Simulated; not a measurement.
Energy landscape of CH2, singlet (an excited state: the ground state is a triplet): symmetric bend, bond length relaxed. Scanned: H-C-H angle. Other coordinates (C-H bond length) were minimised at PBE0/def2-TZVP.

Levels of theory: CCSD(T)/def2-SVP = CCSD(T) on RHF/def2-SVP, frozen core; RKS-PBE/def2-SVP = restricted PBE/def2-SVP; RKS-BLYP/def2-SVP = unnamed code with restricted BLYP/def2-SVP; NEVPT2/def2-SVP = SC NEVPT2 on CASSCF(6,6)/def2-SVP, frozen core run with an electronic-structure code; NEVPT4(SD)/def2-SVP = FIC NEVPT4(SD) on CASSCF(6,6)/def2-SVP, frozen core; MRCISD+Q/def2-SVP = FIC MRCISD+Q on CASSCF(6,6)/def2-SVP, frozen core; FCI/def2-SVP = full CI/def2-SVP, frozen core run with an electronic-structure code.

Cost and accuracy over the 15 points of the scan, with FCI/def2-SVP as yardstick. Costs are rough ratios of core time on shared cores, each with its mean field (Kohn-Sham runs search longer for lower solutions than correlated ones do); the miss is the largest error against full CI of the profile after the mean shift, in kJ/mol.

Task: Which is the cheapest of these levels that stays within 8.6 kJ/mol of FCI/def2-SVP?

Result: NEVPT2/def2-SVP.

```tsv
level	relative cost	largest error
CCSD(T)/def2-SVP	1	12.4
RKS-PBE/def2-SVP	1	14.5
RKS-BLYP/def2-SVP	1	13.4
NEVPT2/def2-SVP	2	4.8
NEVPT4(SD)/def2-SVP	4	2.1
MRCISD+Q/def2-SVP	4	1.9
```

Costs within a factor of two of each other count as equal.

The scan ran from 180.0 to 60.0; beyond the range shown the relaxed coordinates jump or full CI changes its symmetry label.
